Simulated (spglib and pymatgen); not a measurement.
Simulated powder pattern, Co Kα, λ = 1.79026 Å (kinematic, ideal powder, no thermal factors, no anomalous dispersion; the 14 strongest lines at most, above 1 %, up to 2θ = 90°):

```tsv
2θ (°)	I/Imax (%)
18.17	100
25.78	37
33.13	13
38.06	65
41.31	19
46.54	29
50.39	28
52.99	13
53.11	7.0
56.68	9.5
60.04	8.5
63.98	14
67.08	20
69.48	7.0
```

Pick the candidate that matches the pattern.
A. CoH6(NCl)2, Imma (No. 74), a = 7.5427 Å, b = 8.0266 Å, c = 8.0092 Å, α = β = γ = 90.00°
B. SbH4NCl6, C2/c (No. 15), a = 12.3374 Å, b = 6.4539 Å, c = 12.3251 Å, α = γ = 90.00°, β = 101.76°
C. CoH2Cl2O, Pnma (No. 62), a = 8.8809 Å, b = 3.5747 Å, c = 11.4753 Å, α = β = γ = 90.00°
D. SnH8(NCl3)2, Fm-3m (No. 225), a = b = c = 10.1368 Å, α = β = γ = 90.00°

A, CoH6(NCl)2, Imma (No. 74), a = 7.5427 Å, b = 8.0266 Å, c = 8.0092 Å, α = β = γ = 90.00°

Other candidates: CoH2Cl2O, DFT-relaxed, Materials Project mp-1192030; SbH4NCl6, DFT-relaxed, Materials Project mp-849325; SnH8(NCl3)2, DFT-relaxed, Materials Project mp-696275.

Structure: Materials Project mp-643913, relaxed with DFT. Worked out with spglib and pymatgen to 0.01 Å.
